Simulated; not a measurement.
# NbI2 (1T sheet): how robust is the cRPA U?

Aim: hold the target of a cRPA run on NbI2 (1T sheet) and move one thing at a time.

Main program and level: unnamed code; constrained RPA on PBE, plane waves, PAW.

## (1) Set-up

The cell holds 3 atoms: 1 Nb and 2 I. Cell: a = 3.685 Å, b = 3.685 Å, c = 30.818 Å, α = 90.0°, β = 90.0°, γ = 120.0°. Vacuum lies along c.

The structure was relaxed with PBE. The structure was generated from a model, not taken from a measurement. The runs that relaxed it are not among those shown. The program's search for lower electronic states was switched off, so nothing shows that the state found is the lowest. Spin-orbit coupling is left out unless a step names it. The default PAW set here is soft_2. Its files were made with PBE. The Coulomb interaction is cut off across the vacuum.

## (2) Base: Nb t2g, bands v2 to c1, 6×6×1 mesh, medium accuracy

Constrained RPA screens the interaction with every transition except those inside the target bands, which a later many-body model would treat itself.

input.yaml reads:

```yaml
crystal:
  lattice:
    - [2.60535954, -2.60535954, 0.0]
    - [-2.60535954, 0.0, -2.60535954]
    - [17.79295725, 17.79295725, -17.79295725]
  atoms:
    - { symbol: Nb, position: [0.0, 0.0, 0.3165189061] }
    - { symbol: I, position: [0.3333333333, 0.6666666667, 0.3789398204] }
    - { symbol: I, position: [0.6666666667, 0.3333333333, 0.2540979918] }
  periodic: [true, true, false]
kpoints:
  mp_grid: { grid: [6, 6, 1] }
hamiltonian:
  xc: pbe
scf:
  occupations: { method: gaussian, width: 0.08 }
  n_extra_bands: 19
  max_iter: 150
  lower_state_search: "off"
output:
  crpa:
    kmesh: [6, 6, 1]
    target_bands: [v2, c1]
    projections: [{ species: Nb, l: d, shell: 4, orbitals: [dxz, dyz, dxy] }]
  local_orbitals:
    kmesh: [12, 12, 1]
    orbitals: [{ species: Nb, l: d, shell: 4, orbitals: [dxz, dyz, dxy] }]
    window: { bands: [v2, c1] }
    seedname: lo
```

Run with:

```sh
$ dft run input.yaml --threads 8 --pin off --max-ram 14745MiB --backend cpu --events-out ev --progress --plain --runs-dir out
```

Numbers of over 12 decimals in the logs are rounded to 6 here.

The program printed:

```text
scf.n_extra_bands = 19 over 24 filled bands (N_el = 47.0): the run solves 43 bands
Engine: dft, aarch64-unknown-linux-gnu
Pseudopotentials: kind: paw
Pseudopotential: Nb, paw, valence charge 13, recommended cutoff 420 eV (normal), Nb.paw
Pseudopotential: I, paw, valence charge 17, recommended cutoff 420 eV (normal), I.paw
Functional definition: PBE
  parameter kappa = 0.804
  parameter beta = 0.066725
  exchange = pbe_x(kappa = kappa, mu = beta*pi^2/3)
  correlation = pbe_c(beta = beta)
Crystal: 3 atoms, lattice volume = 362.330 Å³
Basis set: ecut = 420 eV, 7075 PW (Γ)
Bands: 43, of which v1, the nominal top of the filled ones, is band 24 counted from 1 (23 counted from 0)
Symmetry: 12 space group operations
Space group: P-3m1 (ITA 164), of the structure as read, at distance tolerance 7.1e-5 Å
k-points: 7 of 36
Non-local potential: Nb, projectors of the file, l = 0: 3, l = 1: 2, l = 2: 2, l = 3: 1
Non-local potential: I, projectors of the file, l = 0: 2, l = 1: 2, l = 2: 2, l = 3: 2
PAW form: soft (Blöchl's): semilocal exchange-correlation on the pseudo side does not see the compensation charge
PAW one-centre angular grid: Nb, 590 points (default); XC on 64 Gauss nodes
PAW one-centre angular grid: I, 590 points (default); XC on 64 Gauss nodes
Initial density: superposition of atomic densities (neutral atoms: chi_scale 0, normalization atom), corrected by the library's trained network
Initial wavefunctions: pseudopotential atomic-orbital guess
Functional: x = pbe(κ = 0.804, μ = 0.219515), c = pbe(β = 0.066725)
SCF iter   1: F=—  HF=-19578.623314 eV  |F-HF|=—  |Δ(HF+E_count)|=         —  Δρ=1.64e-3  dr2=7.64e-3  ethr=1.77e-3  ⟨swp⟩=12.6  Hψ=2171  notcnv=0  defer=56
preconditioner: auto → LDOS  [metal: Δε(μ)=0.079 eV  Ē_g=11.803 eV  σ=0.080 eV  W_gap=0.47  n_scr=18 (ndim 8)  ℏωp=8.5 eV  f_vac=0.745  D(μ)=3.07/eV (n_scr^D=12)  β→1.0]
SCF iter   2: F=—  HF=-19578.630082 eV  |F-HF|=—  |Δ(HF+E_count)|=   6.77e-3  Δρ=8.38e-4  dr2=5.90e-3  ethr=1.63e-5  ⟨swp⟩=3.1  Hψ=651  notcnv=0  defer=85
SCF iter   3: F=—  HF=-19578.629158 eV  |F-HF|=—  |Δ(HF+E_count)|=   9.25e-4  Δρ=3.71e-4  dr2=5.84e-4  ethr=1.26e-5  ⟨swp⟩=2.9  Hψ=439  notcnv=0  defer=85
SCF iter   4: F=—  HF=-19578.629031 eV  |F-HF|=—  |Δ(HF+E_count)|=   1.26e-4  Δρ=1.43e-4  dr2=1.60e-4  ethr=1.24e-6  ⟨swp⟩=3.0  Hψ=494  notcnv=0  defer=85
SCF iter   5: F=—  HF=-19578.629018 eV  |F-HF|=—  |Δ(HF+E_count)|=   1.34e-5  Δρ=6.19e-5  dr2=3.02e-5  ethr=3.41e-7  ⟨swp⟩=3.0  Hψ=416  notcnv=0  defer=85
SCF iter   6: F=—  HF=-19578.629017 eV  |F-HF|=—  |Δ(HF+E_count)|=   6.00e-7  Δρ=1.80e-5  dr2=1.40e-6  ethr=6.43e-8  ⟨swp⟩=2.6  Hψ=322  notcnv=0  defer=85
SCF iter   7: F=-19578.629018 eV  HF=-19578.629018 eV  |F-HF|=7.56e-8  |Δ(HF+E_count)|=   7.72e-7  Δρ=3.47e-6  dr2=3.08e-8  ethr=2.13e-10  ⟨swp⟩=21.1  Hψ=2657  notcnv=0
SCF 1 converged in 7 iterations: F = -19578.629018 eV  dr2 = 3.08e-8
[...]
NSCF: frozen V_eff on 22 k-points
NSCF: frozen V_eff on 7 k-points
[...]
cRPA screening: q 1/36
cRPA screening: q 2/36
cRPA screening: q 8/36 (q-point 3)
cRPA screening: q 14/36 (q-point 4)
cRPA screening: q 17/36 (q-point 8)
cRPA screening: q 23/36 (q-point 9)
cRPA screening: q 35/36 (q-point 15)
SCF converged after 7 iterations
Free energy (F): -19578.629018 eV
Harris-Foulkes:  -19578.629018 eV  (|F-HF|=7.56e-8)
Internal energy: -19578.619242 eV  (E = F + TS)
E sigma→0 (E₀):  -19578.624130 eV
Entropy (-TS):   -0.009776 eV (-3.259 meV/atom)
Fermi energy:    -3.446066 eV
--- Per-component energies (eV) ---
  E_band       = -1513.552597
  E_kinetic    = 770.911349
  E_local      = -101738.596460  (includes V_loc(G=0)·N_el)
  E_nonlocal   = -59.770180
  E_hartree    = 50461.799395
  E_xc         = -430.383611
  E_vxc        = -468.637258  (∫ρ·V_xc dr)
  E_paw        = -12706.580725  (= ΣΔE_a)
  E_vpaw       = -941.038711  (= ΣTr[D̂ρ^β])
  E_aug_tail   = -0.000017  (compensation charges beyond the density's cutoff)
  E_ewald      = 44124.001008
  E_smearing   = -0.009776  (= −TS)
  E_closure    = 0.000000  (closes the sum)
  Σ components = -19578.629018   (vs F -19578.629018, Δ=0.00e0)
--- Band table (eV; the first three rows and the last of 7) ---
  k-point 0: bands = [... 20 lower, -5.2444, -5.2444, -4.7933, -3.9885, -3.9885, -1.9850, -1.9850, -1.0572, ... 15 higher]
  k-point 1: bands = [... 20 lower, -6.8930, -5.8628, -4.6786, -3.8071, -3.4332, -2.4906, -2.0116, -0.4234, ... 15 higher]
  k-point 2: bands = [... 20 lower, -7.2510, -6.3578, -5.1568, -3.1353, -2.7970, -1.8925, -1.8582, -0.0948, ... 15 higher]
  k-point 6: bands = [... 20 lower, -8.0334, -8.0334, -3.5139, -3.5139, -2.8741, -1.7147, -1.7147, -0.0430, ... 15 higher]
  the weakly bound empty levels are not read free of the cell's end (no_gap_told)
--- cRPA (band scheme, projected local orbitals): target bands 23..25 (1-based), 3 Wannier function(s), 6×6×1 mesh, 50 bands' worth read of 55 solved, ecut_chi 136.0 eV, v(q+G=0) probe_charge, pair densities all_electron ---
  bands read: the sum over 50 bands ends inside a degenerate multiplet in 3 slots, whose members it reads at an even weight; the widest, k=0: bands 50 to 51 (counted from 1) at 1/2 each
  χ-basis size per q: N_G = 1270..1355
  window electrons = 3.0000, filled by tetrahedron_uncorrected; constrained ε̄⁻¹(q = 0, 0) head = 0.580220; min gauge Gram eig = 0.4166
  Kanamori averages over each shell's own Wannier functions (sites counted from 0, functions from 1):
    Site 0, 4D, 3 of 5 d orbitals (Wannier functions 1, 2, 3; wannier90's mr 2, 3, 5):
      screened: U = 2.3461 eV, U' = 1.9024 eV, J = 0.2020 eV
      screened, to within: U = 8.8e-3 eV, U' = 8.8e-3 eV, J = 7.4e-4 eV
      bare: V = 8.8178 eV, V' = 8.1626 eV, J = 0.3037 eV
  Hermiticity witness max|P − P†| over intra, direct and exchange elements: 6.22e-15 eV (screened), 2.37e-17 eV (bare)
  Reality witness max|Im| over intra, direct and exchange elements: 5.36e-16 eV (screened), 2.96e-17 eV (bare)
```

The job ended after 1.7 min (8 threads of Arm Neoverse V2, shared host; peak memory 3 GiB).

The column dr2 measures how far the density is from self-consistency, as an energy; F and HF (Harris–Foulkes) agree once it is small.

Numbers from this step:

- U: 2.346 eV
- U prime (inter-orbital): 1.902 eV
- J: 0.2020 eV
- bare V: 8.818 eV
- bare J: 0.3037 eV
- stated bound on U: 0.008702 eV
- U over bare V: 0.2661
- electrons in the window: 3.000
- head of the constrained inverse dielectric matrix: 0.5802
- least eigenvalue of the projection's overlap: 0.4166
- target functions: 3
- bands in the sums: 50
- r.m.s. miss of the model bands: 0.004429 eV
- width of the target bands: 3.017 eV
- weight of the projected orbitals in the window: 0.8241

On the Nb t2g shell, screening brings the on-site interaction from 8.8 eV down to U = 2.35 eV.

## (3) Changed: 3×3×1 mesh

Changes to input.yaml since step 2:

```diff
@@ -21,9 +21,4 @@
   crpa:
-    kmesh: [6, 6, 1]
+    kmesh: [3, 3, 1]
     target_bands: [v2, c1]
     projections: [{ species: Nb, l: d, shell: 4, orbitals: [dxz, dyz, dxy] }]
-  local_orbitals:
-    kmesh: [12, 12, 1]
-    orbitals: [{ species: Nb, l: d, shell: 4, orbitals: [dxz, dyz, dxy] }]
-    window: { bands: [v2, c1] }
-    seedname: lo
```

The program printed:

```text
[...]
Crystal: 3 atoms, lattice volume = 362.330 Å³
Basis set: ecut = 420 eV, 7075 PW (Γ)
Bands: 43, of which v1, the nominal top of the filled ones, is band 24 counted from 1 (23 counted from 0)
Symmetry: 12 space group operations
[...]
k-points: 7 of 36
[...]
SCF iter   1: F=—  HF=-19578.623314 eV  |F-HF|=—  |Δ(HF+E_count)|=         —  Δρ=1.64e-3  dr2=7.64e-3  ethr=1.77e-3  ⟨swp⟩=12.6  Hψ=2171  notcnv=0  defer=56
[...]
SCF iter   7: F=-19578.629018 eV  HF=-19578.629018 eV  |F-HF|=7.56e-8  |Δ(HF+E_count)|=   7.72e-7  Δρ=3.47e-6  dr2=3.08e-8  ethr=2.13e-10  ⟨swp⟩=21.1  Hψ=2657  notcnv=0
SCF 1 converged in 7 iterations: F = -19578.629018 eV  dr2 = 3.08e-8
[...]
NSCF: frozen V_eff on 3 k-points
[...]
cRPA screening: q 1/9
cRPA screening: q 2/9
cRPA screening: q 8/9 (q-point 5)
SCF converged after 7 iterations
Free energy (F): -19578.629018 eV
[...]
Internal energy: -19578.619242 eV  (E = F + TS)
E sigma→0 (E₀):  -19578.624130 eV
Entropy (-TS):   -0.009776 eV (-3.259 meV/atom)
Fermi energy:    -3.446066 eV
[...]
--- Band table (eV; the first three rows and the last of 7) ---
  k-point 0: bands = [... 20 lower, -5.2444, -5.2444, -4.7933, -3.9885, -3.9885, -1.9850, -1.9850, -1.0572, ... 15 higher]
  k-point 1: bands = [... 20 lower, -6.8930, -5.8628, -4.6786, -3.8071, -3.4332, -2.4906, -2.0116, -0.4234, ... 15 higher]
  k-point 2: bands = [... 20 lower, -7.2510, -6.3578, -5.1568, -3.1353, -2.7970, -1.8925, -1.8582, -0.0948, ... 15 higher]
  k-point 6: bands = [... 20 lower, -8.0334, -8.0334, -3.5139, -3.5139, -2.8741, -1.7147, -1.7147, -0.0430, ... 15 higher]
  the weakly bound empty levels are not read free of the cell's end (no_gap_told)
[...]
χ-basis size per q: N_G = 1272..1355
[...]
Site 0, 4D, 3 of 5 d orbitals (Wannier functions 1, 2, 3; wannier90's mr 2, 3, 5):
      screened: U = 2.8285 eV, U' = 2.2907 eV, J = 0.2469 eV
      screened, to within: U = 1.2e-2 eV, U' = 1.2e-2 eV, J = 8.5e-4 eV
      bare: V = 10.1399 eV, V' = 9.3699 eV, J = 0.3584 eV
[...]
```

Elapsed: 27 s, on 8 threads; peak memory 2.7 GiB; 3.2 min of CPU time.

Numbers from this step:

```yaml
u: 2.828 eV
u_prime_inter_orbital: 2.291 eV
j: 0.2469 eV
bare_v: 10.14 eV
bare_j: 0.3584 eV
stated_bound_on_u: 0.01152 eV
u_over_bare_v: 0.2789
electrons_in_the_window: 3.000
head_of_the_constrained_inverse_dielectric_matrix: 0.5633
least_eigenvalue_of_the_projection_s_overlap: 0.7254
target_functions: 3
bands_in_the_sums: 50
width_of_the_target_bands: 3.017 eV
weight_of_the_projected_orbitals_in_the_window: 0.8241
```

On the Nb t2g shell, screening brings the on-site interaction from 10.1 eV down to U = 2.83 eV.

## (4) Changed: accuracy high

Changes to input.yaml since step 3:

```diff
@@ -21,4 +21,5 @@
   crpa:
-    kmesh: [3, 3, 1]
+    kmesh: [6, 6, 1]
     target_bands: [v2, c1]
     projections: [{ species: Nb, l: d, shell: 4, orbitals: [dxz, dyz, dxy] }]
+    accuracy: high
```

The program printed:

```text
[...]
Crystal: 3 atoms, lattice volume = 362.330 Å³
Basis set: ecut = 420 eV, 7075 PW (Γ)
Bands: 43, of which v1, the nominal top of the filled ones, is band 24 counted from 1 (23 counted from 0)
Symmetry: 12 space group operations
[...]
k-points: 7 of 36
[...]
the weakly bound empty levels are not read free of the cell's end (no_gap_told)
[...]
χ-basis size per q: N_G = 1270..1355
[...]
Site 0, 4D, 3 of 5 d orbitals (Wannier functions 1, 2, 3; wannier90's mr 2, 3, 5):
      screened: U = 2.3473 eV, U' = 1.9031 eV, J = 0.2022 eV
      screened, to within: U = 4.3e-4 eV, U' = 4.3e-4 eV, J = 3.9e-5 eV
      bare: V = 8.8178 eV, V' = 8.1626 eV, J = 0.3037 eV
[...]
[key lines of the parts left out:]
SCF converged after 7 iterations
Free energy (F): -19578.629018 eV
Fermi energy:    -3.446066 eV
```

Wall time 2.5 min (8 threads); peak memory 3.1 GiB.

Numbers from this step:

```yaml
u: 2.347 eV
u_prime_inter_orbital: 1.903 eV
j: 0.2022 eV
bare_v: 8.818 eV
bare_j: 0.3037 eV
stated_bound_on_u: 4.23e-4 eV
u_over_bare_v: 0.2662
electrons_in_the_window: 3.000
head_of_the_constrained_inverse_dielectric_matrix: 0.5802
least_eigenvalue_of_the_projection_s_overlap: 0.4166
target_functions: 3
bands_in_the_sums: 50
width_of_the_target_bands: 3.017 eV
weight_of_the_projected_orbitals_in_the_window: 0.8241
```

On the Nb t2g shell, screening brings the on-site interaction from 8.8 eV down to U = 2.35 eV.

## (5) Changed: sums over states

Changes to input.yaml since step 4:

```diff
@@ -24,2 +24,4 @@
     projections: [{ species: Nb, l: d, shell: 4, orbitals: [dxz, dyz, dxy] }]
-    accuracy: high
+    accuracy: sum_over_states
+    n_empty_bands: 24
+    ecut_chi: 136
```

The program printed:

```text
[...]
Crystal: 3 atoms, lattice volume = 362.330 Å³
Basis set: ecut = 420 eV, 7075 PW (Γ)
Bands: 43, of which v1, the nominal top of the filled ones, is band 24 counted from 1 (23 counted from 0)
Symmetry: 12 space group operations
[...]
k-points: 7 of 36
[...]
χ-basis size per q: N_G = 1270..1355
[...]
U and J over all bands: no bound (output.crpa.accuracy: sum_over_states); those below are of the sums over the bands read on the sphere of ecut_chi, with what the atoms add
[...]
Site 0, 4D, 3 of 5 d orbitals (Wannier functions 1, 2, 3; wannier90's mr 2, 3, 5):
      screened: U = 2.4626 eV, U' = 1.9420 eV, J = 0.2314 eV
      bare: V = 8.8178 eV, V' = 8.1626 eV, J = 0.3037 eV
[...]
[key lines of the parts left out:]
SCF converged after 7 iterations
Free energy (F): -19578.629018 eV
Fermi energy:    -3.446066 eV
```

It took 8.3 s on 8 threads; peak memory 0.96 GiB; 55 s of CPU time.

This variant gives U = 2.46 eV against 2.35 eV. It is a finite sum over empty states with no bound on its error and stays out of the table below.

(Continued in part 2 of 2.)

[Paths, hosts, dates, memory and timing lines, banners, echoed tables and standing remarks are left out of the program output.]

[Logs are printed without paths, hosts, clocks, repeated set-up lines and the standing remarks that a program may print on its own settings, such as how far it seeks lower states.]

[Runs of the session that timed out or met a known fault of the program may be left out.]

[Hosts, paths, dates, database ids (printed as entryN), source tags and the programs' standing remarks are cut or masked in the printed files.]
